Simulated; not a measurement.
Consider the energy of one form of BaPbO3 over another. The value is E(A) − E(B), in meV per atom.

A: BaPbO3 (cubic perovskite, Pm-3m), 5 atoms in the cell; this is a cell whose start was taken from, or built on, an entry of a structure database, and that this text hasn't matched to a measured one; metallic (partly filled levels) with PBE, k-point mesh 8×8×8 on the run's own vectors.
```yaml
crystal:
  lattice:
    - [4.35035, 0.00000, 0.00000]
    - [0.00000, 4.35035, 0.00000]
    - [0.00000, 0.00000, 4.35035]
  atoms:
    - { symbol: Ba, position: [0.50000, 0.50000, 0.50000] }
    - { symbol: Pb, position: [0.00000, 0.00000, 0.00000] }
    - { symbol: O, position: [0.00000, 0.50000, 0.00000] }
    - { symbol: O, position: [0.50000, 0.00000, 0.00000] }
    - { symbol: O, position: [0.00000, 0.00000, 0.50000] }
```

B: BaPbO3 (Imma), 10 atoms in the cell; this is a cell whose start was taken from, or built on, an entry of a structure database, and that this text hasn't matched to a measured one, k-point mesh 8×8×8 on the run's own vectors.
```
BaPbO3
1.0
    6.11909     0.00000     0.00000
    3.05955    -4.32633     3.09946
    3.05955    -4.32633    -3.09946
Ba Pb O
2 2 6
Direct
  0.25000   0.75788   0.74212
  0.75000   0.24212   0.25788
  0.00000   0.50000   0.50000
  0.50000   0.00000   0.00000
  0.79384   0.20616   0.70616
  0.20616   0.79384   0.29384
  0.70616   0.79384   0.29384
  0.29384   0.20616   0.70616
  0.25000   0.32537   0.17463
  0.75000   0.67463   0.82537
```

All numbers come from an electronic-structure code, plane waves with PAW, the program's default PAW set, cutoff 500 eV. The structures are at rest with PBE; other levels are single points on them. Neutral cells; Fermi-Dirac smearing of at most 0.05 eV in the solids, energies taken to zero width. The lattices are those relaxed with PBE, so at other levels the solids can be strained. A dispersion term (D3(BJ), or D4 for r2SCAN) was computed beside these levels and is taken off wherever the name lacks it. The PAW files were made for PBE and serve at the other functionals too. Space groups of crystals are read within 0.01 Å. Nuclei at rest; no vibrational terms. The structures are the rest points that the relaxations reached, not proven lowest. Spin-orbit coupling is left out.

Q: Predict the value from r2SCAN.

A: 17 meV/atom for A less B, so BaPbO3 (Imma) (B) lies lower.
